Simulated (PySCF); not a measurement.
Gas-phase reaction: 2 SiCl3F + Cl2 ⇌ 2 SiCl4 + F2

Energies from PySCF, thermal terms from the rigid-rotor harmonic-oscillator model, ideal gas at 1 bar. † marks an energy on the PBE0/def2-TZVP geometry and frequencies; other levels use their own. CCSD(T) freezes the core. 6-31G* has spherical d functions here. All species are closed-shell singlets. CCSD(T) isn't extrapolated to the basis-set limit.

PBE/def2-SVP gives ΔH°(298 K) = 392 kJ.

What do BLYP/def2-TZVP†, HF/6-31G*, CCSD(T)/def2-TZVPP† give?

BLYP/def2-TZVP†: 455 kJ; HF/6-31G*: 491 kJ; CCSD(T)/def2-TZVPP†: 461 kJ. For scale, ΔH°(298 K) is 392 kJ at this level, 458 kJ at ωB97M-V/def2-TZVP†, and runs from 392 to 519 kJ over the 20 levels computed († marks an energy on the PBE0/def2-TZVP geometry).
